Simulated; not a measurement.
Output of an unnamed-code run (abridged):

```
WARN the atoms were moved onto the symmetric positions of the space group found under crystal.symmetry.tolerance 1.0e-5 (fractional …
WARN dft: RAYON_NUM_THREADS=1 ignored (pool sized by the plan → 1); use --threads N
Pseudopotentials: kind: paw
Pseudopotential: Tl, paw, valence charge 13
Pseudopotential: Sb, paw, valence charge 15
Crystal: 6 atoms, lattice volume = 258.096 Å³
Basis set: ecut = 420.4159175005146 eV, 5085 PW (Γ), exchange–correlation on 72×72×160 points (8 copies of the dense FFT grid, shifted against one another)
Bands: 51, of which v1, the nominal top of the filled ones, is band 42 counted from 1 (41 counted from 0)
Symmetry: 6 space group operations
Space group: P3221 (ITA 154), of the structure as read, at distance tolerance 6.4e-5 Å
k-points: 17 of 108 (time reversal used)
PAW frozen core: Tl, regenerated for the run's functional, and the local potential with it
PAW frozen core: Sb, regenerated for the run's functional, and the local potential with it
Initial density: superposition of atomic densities (neutral atoms: chi_scale 0, normalization atom), corrected by the library's trained network
Initial wavefunctions: pseudopotential atomic-orbital guess
Eigensolver: davidson
Functional: x = pbesol(κ = 0.804, μ = 0.12345679012345678), c = pbesol(β = 0.046)
SCF iter   1: F=—  HF=-53108.410492 eV  |F-HF|=—  |Δ(HF+E_count)|=         —  Δρ=2.86e-3  dr2=5.02e-2  ethr=1.77e-3  ⟨swp⟩=8.1  Hψ=3625  notcnv=0
all-band conjugate gradients solve this SCF's bands
preconditioner: auto → LDOS
SCF iter   2: F=—  HF=-53108.413359 eV  |F-HF|=—  |Δ(HF+E_count)|=   2.87e-3  S|Δr|=    0.00e0  Δρ=3.10e-3  dr2=5.93e-2  ethr=5.98e-5  ⟨swp⟩=3.0  Hψ=2275  notcnv=0  defer=47
SCF iter   3: F=—  HF=-53108.392235 eV  |F-HF|=—  |Δ(HF+E_count)|=   2.11e-2  S|Δr|=    0.00e0  Δρ=5.14e-4  dr2=8.20e-4  ethr=5.98e-5  ⟨swp⟩=2.1  Hψ=1278  notcnv=0  defer=47
SCF iter   4: F=—  HF=-53108.391898 eV  |F-HF|=—  |Δ(HF+E_count)|=   3.37e-4  S|Δr|=    0.00e0  Δρ=1.16e-4  dr2=2.88e-5  ethr=9.76e-7  ⟨swp⟩=2.0  Hψ=1538  notcnv=0  defer=47
SCF iter   5: F=—  HF=-53108.391839 eV  |F-HF|=—  |Δ(HF+E_count)|=   5.97e-5  S|Δr|=    0.00e0  Δρ=2.42e-5  dr2=1.43e-6  ethr=3.43e-8  ⟨swp⟩=2.0  Hψ=1568  notcnv=0  defer=13
SCF iter   6: F=-53108.391839 eV  HF=-53108.391839 eV  |F-HF|=2.90e-8  |Δ(HF+E_count)|=   4.15e-7  S|Δr|=    0.00e0  Δρ=5.08e-6  dr2=6.64e-8  ethr=1.19e-10  ⟨swp⟩=9.8  Hψ=4519  notcnv=0
SCF 1 converged in 6 iterations: F = -53108.391839 eV  dr2 = 6.64e-8
SCF converged after 6 iterations
Stability not checked (fill_not_monotonic)
Free energy (F): -53108.391839 eV
Harris-Foulkes:  -53108.391839 eV  (|F-HF|=2.90e-8)
Internal energy: -53108.396430 eV  (E = F + TS)
E sigma→0 (E₀):  -53108.392987 eV
Entropy (-TS):   0.004591 eV (0.765 meV/atom)
Fermi energy:    5.338888 eV
Step filling:    the computed levels leave a gap of 0.0776 eV = 0.6 smearing widths
--- Per-component energies (eV) ---
  E_band       = -860.071536
  E_kinetic    = 1613.288620
  E_local      = -9357.219315  (includes V_loc(G=0)·N_el)
  E_nonlocal   = 2048.318379
  E_hartree    = 3922.623481
  E_xc         = -1089.302629
  E_vxc        = -704.035035  (∫ρ·V_xc dr)
  E_paw        = -43553.037514  (= ΣΔE_a)
  E_vpaw       = -2305.661778  (= ΣTr[D̂ρ^β])
  E_aug_tail   = 0.000096  (compensation charges beyond the density's cutoff)
  E_ewald      = -6694.177915
  E_core_change = 1.110366  (= ΣΔE_core)
  E_smearing   = 0.004591  (= −TS)
  E_closure    = 0.000000  (closes the sum)
  Σ components = -53108.391839   (vs F -53108.391839, Δ=0.00e0)
--- Forces (eV/Å), atoms counted from 1 ---
  atom   1  Tl    -0.14664646     0.00000001     0.00000000
  atom   2  Tl     0.07332322    -0.12699956     0.00000000
  atom   3  Tl     0.07332324     0.12699955    -0.00000000
  atom   4  Sb     0.03102324    -0.00000000     0.00000000
  atom   5  Sb    -0.01551162     0.02686691     0.00000000
  atom   6  Sb    -0.01551162    -0.02686691    -0.00000000
  max |Σ_I F_I| component: 5.98e-17 eV/Å
--- Stress (GPa, compression-positive) ---
       -3.541076       0.000000      -0.000000
        0.000000      -3.541076      -0.000000
       -0.000000      -0.000000      -4.958118
  P = ⅓ Tr σ = -4.0134 GPa (-40.134 kbar)
  The stress holds the Pulay correction. Without it, at fixed plane waves, as pw.x and ABINIT print it: P = -4.0388 GPa
--- Band table (eV; the first three rows and the last of 17) ---
  k-point 0: bands = ["-23.3831", "-23.3831", "-23.3817", "-23.3766", "-23.3763", "-23.3763", "-23.2880", "-23.2880", "-23.2879", "-23.2517", "-23.2516", "-23.2516", "-23.2374", "-23.2374", "-23.2374", "-6.5411", "-6.3646", "-6.3646", "-6.1653", [...]
  k-point 1: bands = ["-23.3834", "-23.3825", "-23.3819", "-23.3765", "-23.3764", "-23.3762", "-23.2881", "-23.2880", "-23.2880", "-23.2517", "-23.2516", "-23.2516", "-23.2374", "-23.2374", "-23.2374", "-6.5136", "-6.4442", "-6.3107", "-6.1659", [...]
  k-point 2: bands = ["-23.3832", "-23.3831", "-23.3816", "-23.3766", "-23.3763", "-23.3762", "-23.2880", "-23.2880", "-23.2879", "-23.2517", "-23.2516", "-23.2515", "-23.2376", "-23.2373", "-23.2371", "-6.5480", "-6.3700", "-6.3662", "-6.1662", [...]
  k-point 16: bands = ["-23.3838", "-23.3824", "-23.3816", "-23.3764", "-23.3763", "-23.3761", "-23.2878", "-23.2878", "-23.2878", "-23.2515", "-23.2515", "-23.2514", "-23.2377", "-23.2374", "-23.2368", "-6.5464", "-6.4727", "-6.3130", "-6.1640", [...]
```

The structure:

```
CELL_PARAMETERS angstrom
      5.06693     0.00000     0.00000
     -2.53346     4.38809     0.00000
      0.00000     0.00000    11.60810
ATOMIC_POSITIONS crystal
  Tl 0.71980 0.00000 0.66667
  Tl 0.00000 0.71980 0.33333
  Tl 0.28020 0.28020 0.00000
  Sb 0.48890 0.00000 0.16667
  Sb 0.00000 0.48890 0.83333
  Sb 0.51110 0.51110 0.50000
```

Q: Reconstruct the input of this run.

A: Other spellings and defaults could give the same log, and not every line can be read from it. The input that was run (DFT, PBEsol, plane waves, default PAW files made with PBE):

Input for the unnamed code:
```yaml
crystal:
  lattice:
    - [5.066929, 0.000000, 0.000000]
    - [-2.533464, 4.388089, 0.000000]
    - [0.000000, 0.000000, 11.608095]
  atoms:
    - { symbol: Tl, position: [0.719800, 0.000000, 0.666667] }
    - { symbol: Tl, position: [0.000000, 0.719800, 0.333333] }
    - { symbol: Tl, position: [0.280200, 0.280200, 0.000000] }
    - { symbol: Sb, position: [0.488900, 0.000000, 0.166667] }
    - { symbol: Sb, position: [0.000000, 0.488900, 0.833333] }
    - { symbol: Sb, position: [0.511100, 0.511100, 0.500000] }
basis:
  ecutwfc: 30.9 Ry
kpoints:
  mp_grid:
    grid: [6, 6, 3]
hamiltonian:
  xc: pbesol
  pseudopotentials:
    kind: paw
scf:
  occupations:
    method: methfessel_paxton
    width: 0.01 Ry
output:
  forces: true
  eigenvalues: true
  stress: true
```

The starting cell was generated: these elements placed on a structure prototype, without a prior relaxation; it need not be a known phase or ordering of this composition. Spin-orbit coupling is off. With a pressure of about -4 GPa the cell is away from its equilibrium volume at this level. The unnamed code's pressure includes its estimate of the finite-basis (Pulay) stress. The run gives no clean gap (levels at the Fermi energy touch, overlap or are partly filled at this smearing), which alone does not show that the compound is a metal.

The unnamed code is a first-principles code.
